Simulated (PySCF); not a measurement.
C₂H₉NOSi₂.

```xyz
15

N      2.2606    -0.3915     0.9119
Si     1.0981     0.0343    -0.2780
O      0.0753    -1.2290    -0.7461
C     -1.3127    -1.0253    -0.8739
C     -1.8781    -0.1337     0.2410
Si    -0.6987     1.3480     0.4536
H      1.9742    -0.6643     1.8449
H      3.1181    -0.8589     0.6398
H      1.8857     0.4921    -1.4593
H     -1.7981    -2.0155    -0.8604
H     -1.5444    -0.5744    -1.8590
H     -1.8787    -0.6905     1.1941
H     -2.9199     0.1519     0.0272
H     -0.6615     1.8541     1.8597
H     -1.0485     2.4789    -0.4627
```

Geometry optimised at PBE0-D3(BJ)/def2-SVP. The structure was generated by enumeration; whether it is a known compound was not checked. Other conformers were not sampled.

Calculation: PySCF with PBE/pcSseg-1. Non-relativistic, no solvent.

Computed absolute GIAO shielding of each atom: isotropic value and principal components (ppm):
```csv
atom,σ(iso),σ11,σ22,σ33,span
N1,224.0,201.9,219.4,250.6,48.7
Si2,347.3,301.5,351.0,389.6,88.1
O3,216.1,113.9,261.3,273.2,159.4
C4,111.8,75.2,103.2,157.1,81.9
C5,163.9,145.1,160.9,185.5,40.4
Si6,419.5,377.4,420.5,460.6,83.2
H7,30.5,23.6,27.6,40.2,16.6
H8,29.7,23.3,25.4,40.4,17.1
H9,26.0,22.4,24.1,31.6,9.2
H10,26.6,21.1,26.4,32.3,11.2
H11,27.6,22.3,26.5,34.0,11.7
H12,30.2,25.8,28.0,36.8,11.0
H13,29.9,25.4,27.4,37.0,11.7
H14,27.7,24.7,25.3,33.1,8.5
H15,27.6,24.4,24.9,33.5,9.1
```
